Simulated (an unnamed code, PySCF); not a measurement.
System: AlF (charge 0, singlet). SMILES: [F][Al]
Geometry: optimised at B3LYP-D3(BJ)/def2-TZVP (unnamed code).


Wanted: enthalpy of formation at 298 K (from the atomisation energy, B3LYP-D3(BJ)/def2-TZVP harmonic zero-point and thermal terms from PySCF, and the atoms' enthalpies of formation in the G2/97 table; no spin-orbit terms, and no core term in the frozen-core levels), in kcal/mol. Correlated levels leave the core frozen unless marked. UHF or UKS for open shells. Spin-orbit coupling is left out. Non-relativistic unless marked X2C. The coupled-cluster limit lacks core correlation, which all-electron functionals hold. CBS(X,Y): correlation extrapolated as X^-3; Hartree-Fock from the larger set (for Q and 5 zeta extrapolated as (X+1)exp(-9√X)).

| level | program | enthalpy of formation at 298 K (kcal/mol) |
|---|---|---|
| HF/def2-SVP | unnamed code | -18.7 |
| PBE-D3(BJ)/def2-TZVPD | unnamed code + dftd3 | -64.9 |

Question: What does CCSD(T)/CBS(cc-pV(Q+d)Z,cc-pV(5+d)Z) (unnamed code) give?

Answer: -65.6 kcal/mol
